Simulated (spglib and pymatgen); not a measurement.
Space group Pmma (No. 51); a = 5.0976 Å, b = 4.0746 Å, c = 7.2324 Å, α = β = γ = 90.00°

| atom | site | symmetry | x | y | z |
|---|---|---|---|---|---|
| Nd | 2f | mm2 | 0.2500 | 0.5000 | 0.7169 |
| In | 2e | mm2 | 0.2500 | 0.0000 | 0.3412 |
| Co | 2a | .2/m. | 0.0000 | 0.0000 | 0.0000 |
| Co | 2f | mm2 | 0.2500 | 0.5000 | 0.0913 |

Question: List the strongest reflections for Cu Kα radiation (λ = 1.54184 Å).

Answer: Simulated powder pattern, Cu Kα, λ = 1.54184 Å (kinematic, ideal powder, no thermal factors, no anomalous dispersion; the 30 strongest lines at most, above 1 %, up to 2θ = 90°):

```json
[
 {"2θ (°)": "24.62", "d (Å)": "3.616", "I/Imax (%)": "8.5", "hkl": "(002)"},
 {"2θ (°)": "30.69", "d (Å)": "2.913", "I/Imax (%)": "100", "hkl": "(111)"},
 {"2θ (°)": "33.12", "d (Å)": "2.705", "I/Imax (%)": "14", "hkl": "(012)"},
 {"2θ (°)": "35.21", "d (Å)": "2.549", "I/Imax (%)": "28", "hkl": "(200)"},
 {"2θ (°)": "37.30", "d (Å)": "2.411", "I/Imax (%)": "22", "hkl": "(003)"},
 {"2θ (°)": "37.41", "d (Å)": "2.404", "I/Imax (%)": "7.4", "hkl": "(201)"},
 {"2θ (°)": "37.65", "d (Å)": "2.389", "I/Imax (%)": "67", "hkl": "(112)"},
 {"2θ (°)": "41.43", "d (Å)": "2.179", "I/Imax (%)": "20", "hkl": "(103)"},
 {"2θ (°)": "41.80", "d (Å)": "2.161", "I/Imax (%)": "12", "hkl": "(210)"},
 {"2θ (°)": "43.44", "d (Å)": "2.083", "I/Imax (%)": "21", "hkl": "(202)"},
 {"2θ (°)": "43.62", "d (Å)": "2.075", "I/Imax (%)": "4.7", "hkl": "(013)"},
 {"2θ (°)": "43.72", "d (Å)": "2.070", "I/Imax (%)": "19", "hkl": "(211)"},
 {"2θ (°)": "44.47", "d (Å)": "2.037", "I/Imax (%)": "31", "hkl": "(020)"},
 {"2θ (°)": "47.30", "d (Å)": "1.922", "I/Imax (%)": "18", "hkl": "(113)"},
 {"2θ (°)": "57.95", "d (Å)": "1.591", "I/Imax (%)": "13", "hkl": "(220)"},
 {"2θ (°)": "58.73", "d (Å)": "1.572", "I/Imax (%)": "8.1", "hkl": "(114)"},
 {"2θ (°)": "59.40", "d (Å)": "1.556", "I/Imax (%)": "11", "hkl": "(023)"},
 {"2θ (°)": "60.40", "d (Å)": "1.533", "I/Imax (%)": "14", "hkl": "(311)"},
 {"2θ (°)": "62.40", "d (Å)": "1.488", "I/Imax (%)": "11", "hkl": "(123)"},
 {"2θ (°)": "63.91", "d (Å)": "1.457", "I/Imax (%)": "13", "hkl": "(222)"},
 {"2θ (°)": "64.80", "d (Å)": "1.439", "I/Imax (%)": "13", "hkl": "(312)"},
 {"2θ (°)": "67.55", "d (Å)": "1.387", "I/Imax (%)": "9.0", "hkl": "(214)"},
 {"2θ (°)": "68.88", "d (Å)": "1.363", "I/Imax (%)": "4.9", "hkl": "(015)"},
 {"2θ (°)": "71.81", "d (Å)": "1.315", "I/Imax (%)": "5.0", "hkl": "(313)"},
 {"2θ (°)": "73.31", "d (Å)": "1.291", "I/Imax (%)": "8.1", "hkl": "(131)"},
 {"2θ (°)": "74.45", "d (Å)": "1.274", "I/Imax (%)": "6.4", "hkl": "(400)"},
 {"2θ (°)": "75.59", "d (Å)": "1.258", "I/Imax (%)": "6.3", "hkl": "(205)"},
 {"2θ (°)": "77.35", "d (Å)": "1.234", "I/Imax (%)": "7.6", "hkl": "(132)"},
 {"2θ (°)": "83.66", "d (Å)": "1.156", "I/Imax (%)": "4.8", "hkl": "(016)"},
 {"2θ (°)": "84.41", "d (Å)": "1.148", "I/Imax (%)": "4.8", "hkl": "(323)"}
]
```

Structure: Materials Project mp-1078606, relaxed with DFT. (spglib and pymatgen; tolerance 0.01 Å.)
